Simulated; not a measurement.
Species: sum formula BNH (charge 0, doublet). It need not be the lowest isomer of its formula. 
Geometry from a B3LYP-D3(BJ)/def2-TZVP optimisation:
```
N
B 1 1.2337
H 1 0.9930 2 180.00
```
Charge 0, spin multiplicity 2.

Computed values are from the program. Cores are frozen in the correlated levels unless marked. UHF or UKS for open shells. Spin-orbit coupling is left out. No relativistic terms. CBS marks a two-point X^-3 extrapolation of the correlation energy; Hartree-Fock from the larger set.

Q: What is the vertical electron affinity (to the singlet; negative means unbound) at CCSD(T)/CBS(aug-cc-pVTZ,aug-cc-pVQZ)?

A: 1.68 eV.

Q: What is the T1 diagnostic at CCSD/aug-cc-pVQZ?

A: 0.028.

Q: What is the atomisation energy De at CCSD(T)/CBS(aug-cc-pVTZ,aug-cc-pVQZ)?

A: 235.5 kcal/mol.

Q: What is the vertical ionisation energy (to the triplet) at CCSD(T)/CBS(aug-cc-pVTZ,aug-cc-pVQZ)?

A: 11.73 eV.

Q: What is the total energy at CCSD(T)/CBS(aug-cc-pVTZ,aug-cc-pVQZ)?

A: -80.0073 Eh.
